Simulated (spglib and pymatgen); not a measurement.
# NaEuS₂: one structure

This cell was written in a non-standard basis with a shifted origin.

```cif
data_EuNaS2
_chemical_formula_sum 'Eu1 Na1 S2'
_space_group_name_H-M_alt 'P 1'
_space_group_IT_number 1
_cell_length_a 6.92932
_cell_length_b 13.23325
_cell_length_c 4.11621
_cell_angle_alpha 81.053
_cell_angle_beta 72.722
_cell_angle_gamma 149.597
loop_
_space_group_symop_operation_xyz
  'x, y, z'
loop_
_atom_site_label
_atom_site_type_symbol
_atom_site_fract_x
_atom_site_fract_y
_atom_site_fract_z
_atom_site_occupancy
Eu1 Eu 0.64292 0.12712 0.11125 1
Na1 Na 0.14292 0.62712 0.11125 1
S1 S 0.38740 0.38265 0.11125 1
S2 S 0.89844 0.87160 0.11125 1
```

Question: Determine the space group and list the independent atoms.

Answer: Trigonal, point group -3m, Pearson symbol hR4; the primitive cell holds 4 atoms. Sites, in one of the equivalent choices of origin:

Space group R-3m, hexagonal axes (No. 166); a = 4.116 Å, b = 4.116 Å, c = 19.527 Å, α = 90.00°, β = 90.00°, γ = 120.00°

| atom | site | symmetry | x | y | z |
|---|---|---|---|---|---|
| Na | 3b | -3m | 0.0000 | 0.0000 | 0.5000 |
| Eu | 3a | -3m | 0.0000 | 0.0000 | 0.0000 |
| S | 6c | 3m | 0.0000 | 0.0000 | 0.2555 |

Coordinates from mp-1007910 of the Materials Project (computed, not measured). By spglib and pymatgen, symprec 0.01 Å.
